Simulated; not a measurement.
Band structure of FeCuS₂ (R3m, 4 atoms in the cell).

```
CELL_PARAMETERS angstrom
      1.70492     0.98434     5.92358
     -1.70492     0.98434     5.92358
      0.00000    -1.96867     5.92358
ATOMIC_POSITIONS crystal
  Fe 0.00063 0.00063 0.00063
  Cu 0.85398 0.85398 0.85398
  S  0.73065 0.73065 0.73065
  S  0.26174 0.26174 0.26174
```
Moments meant for the start (each program seeds them in its own way; μB, in the order of the atoms Fe Cu S S): 4.0 0.0 0.0 0.0.

Level of theory: LDA (PW92), PAW files made with PBE (plane waves).

Settings: kpoints.mp_grid.grid = 7 7 7; hamiltonian.xc = lda; hamiltonian.pseudopotentials = {kind: paw} (the program's default PAW files); magnetization.spin_polarized = true; scf.occupations.method = fermi_dirac; scf.occupations.width = 0.05 eV; kpoints.band_path.path = [[0.0, 0.0, 0.0], [0.5, 0.0, 0.0], [0.5, 0.18507551, -0.18507551]]; kpoints.band_path.npoints = 8.

The starting cell comes from a database of computed structures (which also holds hypothetical and non-ambient phases and stackings), without a prior relaxation at this level. The moments shrank to a small part of their start, a low-spin state that need not be the lowest.

Levels in eV from the Fermi level, bands 21 to 28 of the first spin channel:
```csv
point,21,22,23,24,25,26,27,28
Γ,-1.14,-0.56,-0.14,-0.14,1.91,1.91,3.01,5.29
L,-1.49,-1.36,-0.89,-0.77,0.99,1.25,4.61,5.36
B1,-1.68,-1.17,-0.63,-0.57,0.43,1.26,4.07,4.80
```

Bands cross the Fermi level along this path, so the cell is metallic at this level.

The net moment of the cell came out as 0.79 μB.

Keys are those of the program.
